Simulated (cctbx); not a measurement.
# Reading a Patterson map

Space group Pbam (no. 55), a = 5.5810 Å, b = 10.9680 Å, c = 4.1480 Å, α = 90.00°, β = 90.00°, γ = 90.00°, content Gd4 Fe2 N4 B16.

Simulated single-crystal data (cctbx): Cu Kα, λ = 1.54184 Å, to d = 0.83 Å, 50 % of the full sphere, strongest reflection 5000 counts, noise from counting, a 3 % proportional error and a noise floor of 2 counts (s.d.); no absorption.

Patterson synthesis, origin scaled to 1000:

```text
Patterson group P m m m
      u       v       w   height  length (A)
  0.000   0.000   0.000   1000.0     0.00
  0.500   0.226   0.000    469.3     3.74
  0.143   0.500   0.000    443.6     5.54
  0.364   0.272   0.000    219.8     3.61
  0.321   0.130   0.500    169.1     3.09
  0.177   0.360   0.500    165.0     4.56
  0.500   0.417   0.500     59.9     5.75
  0.160   0.181   0.500     56.5     3.00
  0.000   0.189   0.500     47.5     2.93
  0.000   0.319   0.500     43.0     4.07
  0.500   0.500   0.000     36.0     6.15
  0.500   0.023   0.188     32.4     2.91
  0.000   0.256   0.176     29.2     2.90
  0.000   0.184   0.000     17.4     2.02
```

**Question.** Which atom pairs make the peaks, and where is the heaviest atom?

A peak at u stands for all pairs with xi − xj = u, with weight Σ ZiZj against Σ Z² = 18332 at the origin. Peak heights follow these weights only roughly, since form factors, motion and series ripples differ, all vectors within 0.55 Å of a peak are counted as merged into it though the farther ones add only part of their weight, and F(000) is left out, which lowers the whole map:

| u | v | w | shortest length (Å) | height | 1000 ΣZiZj/ΣZ² | pairs in the cell |
| --- | --- | --- | --- | --- | --- | --- |
| 0.500 | 0.226 | 0.000 | 3.73 | 469 | 463 | 2 × Gd–Gd, 12 × B–B |
| 0.143 | 0.500 | 0.000 | 5.54 | 444 | 494 | 2 × Gd–Gd, 4 × Fe–B, 8 × B–B, 4 × N–B |
| 0.364 | 0.272 | 0.000 | 3.61 | 220 | 230 | 1 × Gd–Gd, 2 × N–B, 2 × B–B |
| 0.321 | 0.130 | 0.500 | 3.09 | 169 | 216 | 2 × Gd–Fe, 2 × Gd–B |
| 0.177 | 0.360 | 0.500 | 4.57 | 165 | 216 | 2 × Gd–Fe, 2 × Gd–B |
| 0.500 | 0.417 | 0.500 | 5.75 | 60 | 140 | 8 × Gd–B |
| 0.160 | 0.181 | 0.500 | 3.01 | 56 | 84 | 2 × Gd–N, 2 × Gd–B |
| 0.000 | 0.189 | 0.500 | 2.93 | 48 | 70 | 4 × Gd–B |

The table stops at ten peaks or at a height of 45, below which ripples compete. In the model behind the data Gd, the heaviest element, has 1 independent site: (0.6782, 0.1373, 1/2), up to an allowed shift of origin; the Gd–Gd vectors are differences of these positions and their symmetry mates. The whole model:

| atom | mult. | x | y | z | Ueq (Å²) |
| --- | --- | --- | --- | --- | --- |
| Gd1 | 4 | 0.6782 | 0.1373 | 1/2 | 0.0178 |
| Fe1 | 2 | 1/2 | 1/2 | 0 | 0.0302 |
| N1 | 4 | 0.5269 | 0.3137 | 0 | 0.0460 |
| B1 | 8 | 0.2976 | 0.6130 | 0.2972 | 0.0204 |
| B2 | 4 | 0.8409 | 0.2997 | 0 | 0.0251 |
| B3 | 4 | 0.8698 | 0.4556 | 0 | 0.0399 |

This is a model crystal, built by substitution and not relaxed, with assumed displacement parameters.

Measured cost: 0.23 s on 1 thread of Arm Neoverse V2, shared host (cctbx, Patterson map, Gd2FeB8N2).

[Logs are printed without paths, hosts, clocks, repeated set-up lines and the standing remarks that a program may print on its own settings, such as how far it seeks lower states.]
